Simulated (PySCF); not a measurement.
Gas-phase reaction: C₂HF₅ + 2 CH ⇌ CH₂CHF + 2 CF₂

Computed with PySCF (xtb for GFN2) and rigid-rotor harmonic-oscillator thermochemistry at 1 bar. † marks an energy on the PBE0/def2-TZVP geometry and frequencies; other levels use their own. Open shells (unrestricted): CH (multiplicity 2, electronic degeneracy 4); the rest are closed-shell singlets. GFN2 has no spin-polarisation term. Spin-orbit splitting is ignored; it lowers the true energy and changes the entropy of CH. B3LYP is the form with VWN-RPA correlation. The harmonic model lacks anharmonicity and excited electronic states, which grow with temperature; levels with a mode under 35 cm⁻¹ are left out. Internal rotation in C₂HF₅ is treated as a harmonic vibration of one conformer, which makes the entropy rough. Warning, spin contamination: CH (B3LYP/def2-TZVP†, BLYP/def2-TZVP†, PBE0/def2-QZVP†).

ΔH° and ΔS° at 298 K: B3LYP/def2-TZVP† -618 kJ, 35 J/K; BLYP/def2-TZVP† -654 kJ, 35 J/K; GFN2-xTB -684 kJ, 26 J/K; PBE0/def2-QZVP† -613 kJ, 35 J/K.

Task: With the heat capacities included, give log10 K (1 bar) at 600, 1000, 1200, 1400, 1600 K from B3LYP/def2-TZVP†, BLYP/def2-TZVP†, GFN2-xTB, PBE0/def2-QZVP†.

Result: 
| T (K) | B3LYP/def2-TZVP† | BLYP/def2-TZVP† | GFN2-xTB | PBE0/def2-QZVP† |
|---|---|---|---|---|
| 600 | 55.3 | 58.5 | 60.6 | 54.9 |
| 1000 | 33.5 | 35.4 | 36.4 | 33.3 |
| 1200 | 28.0 | 29.6 | 30.3 | 27.8 |
| 1400 | 24.1 | 25.4 | 25.9 | 23.9 |
| 1600 | 21.1 | 22.3 | 22.6 | 20.9 |
